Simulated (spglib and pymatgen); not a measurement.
LiMg7 structure problem

Space group P-6m2 (No. 187); a = b = 6.306 Å, c = 5.109 Å, α = β = 90.00°, γ = 120.00°

| atom | site | symmetry | x | y | z |
|---|---|---|---|---|---|
| Li | 1f | -6m2 | 0.6667 | 0.3333 | 0.5000 |
| Mg | 3k | mm2 | 0.1666 | 0.3332 | 0.5000 |
| Mg | 3j | mm2 | 0.3358 | 0.1679 | 0.0000 |
| Mg | 1c | -6m2 | 0.3333 | 0.6667 | 0.0000 |

**Question.** Which lines does a powder of this crystal give with neutron radiation (λ = 1.5401 Å)?

**Answer.** Simulated powder pattern, neutron, λ = 1.5401 Å (kinematic, ideal powder, no thermal factors, coherent scattering alone; the 30 strongest lines at most, above 1 %, up to 2θ = 90°):

```
2θ (°)  d (Å)  I/Imax (%)                    hkl
------  -----  ----------  ---------------------
16.21   5.461          13             (1 0 -1 0)
17.34   5.109         3.9                 (0001)
23.82   3.731          13             (1 0 -1 1)
28.27   3.153         4.6             (1 1 -2 0)
32.76   2.731          23             (2 0 -2 0)
33.36   2.683         6.7             (1 1 -2 1)
35.09   2.554          25                 (0002)
37.30   2.408         100             (2 0 -2 1)
38.88   2.314         4.9             (1 0 -1 2)
43.81   2.064         4.4             (2 1 -3 0)
45.66   1.985         3.8             (1 1 -2 2)
47.45   1.914         6.6             (2 1 -3 1)
48.76   1.865          23             (2 0 -2 2)
53.37   1.715         2.9             (3 0 -3 1)
57.32   1.605         5.7             (2 1 -3 2)
58.48   1.577          31             (2 2 -4 0)
64.05   1.452         4.6             (3 1 -4 1)
64.41   1.445          40             (2 0 -2 3)
68.67   1.365         6.8             (4 0 -4 0)
70.06   1.342          47             (2 2 -4 2)
71.44   1.319          35             (4 0 -4 1)
71.78   1.314         3.5             (2 1 -3 3)
72.46   1.303         3.6             (3 1 -4 2)
74.16   1.277         7.3                 (0004)
76.52   1.244         3.4  (3 0 -3 3)+(1 0 -1 4)
78.52   1.217         4.0             (3 2 -5 1)
79.51   1.204          11             (4 0 -4 2)
83.13   1.161         3.2             (4 1 -5 1)
83.46   1.157          12  (2 0 -2 4)+(2 2 -4 3)
85.75   1.132         3.2             (3 1 -4 3)
```

Coordinates from mp-1016274 of the Materials Project (computed, not measured). By spglib and pymatgen, symprec 0.01 Å.
